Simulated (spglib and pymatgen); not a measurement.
Simulated powder pattern, Cu Kα1, λ = 1.54056 Å (kinematic, ideal powder, no thermal factors, no anomalous dispersion; the 14 strongest lines at most, above 1 %, up to 2θ = 90°):

```json
[
 {"2θ (°)": "24.39", "I/Imax (%)": "27"},
 {"2θ (°)": "34.37", "I/Imax (%)": "100"},
 {"2θ (°)": "34.88", "I/Imax (%)": "25"},
 {"2θ (°)": "38.45", "I/Imax (%)": "27"},
 {"2θ (°)": "42.59", "I/Imax (%)": "52"},
 {"2θ (°)": "49.78", "I/Imax (%)": "9.0"},
 {"2θ (°)": "52.51", "I/Imax (%)": "10"},
 {"2θ (°)": "61.56", "I/Imax (%)": "21"},
 {"2θ (°)": "61.89", "I/Imax (%)": "9.2"},
 {"2θ (°)": "64.28", "I/Imax (%)": "11"},
 {"2θ (°)": "67.23", "I/Imax (%)": "10"},
 {"2θ (°)": "72.44", "I/Imax (%)": "11"},
 {"2θ (°)": "74.48", "I/Imax (%)": "13"},
 {"2θ (°)": "77.73", "I/Imax (%)": "8.8"}
]
```

Problem. Which structure gives this pattern?
A) Ce(Co2B)6, R-3m, hexagonal axes (No. 166), a = b = 9.3909 Å, c = 7.3408 Å, α = β = 90.00°, γ = 120.00°
B) Ce4(CoB2)3, R-3m, hexagonal axes (No. 166), a = b = 5.2144 Å, c = 21.8789 Å, α = β = 90.00°, γ = 120.00°
C) CeCo4B, P6/mmm (No. 191), a = b = 4.9957 Å, c = 6.9020 Å, α = β = 90.00°, γ = 120.00°
D) Ce2Co12P7, P-6 (No. 174), a = b = 9.0197 Å, c = 3.6328 Å, α = β = 90.00°, γ = 120.00°

Solution. B, Ce4(CoB2)3, R-3m, hexagonal axes (No. 166), a = b = 5.2144 Å, c = 21.8789 Å, α = β = 90.00°, γ = 120.00°

Other candidates: Ce2Co12P7, DFT-relaxed, Materials Project mp-1191328; CeCo4B, DFT-relaxed, Materials Project mp-21878; Ce(Co2B)6, DFT-relaxed, Materials Project mp-1205398.

Structure: Materials Project mp-1103972, relaxed with DFT. Analysis: spglib and pymatgen, 0.01 Å.
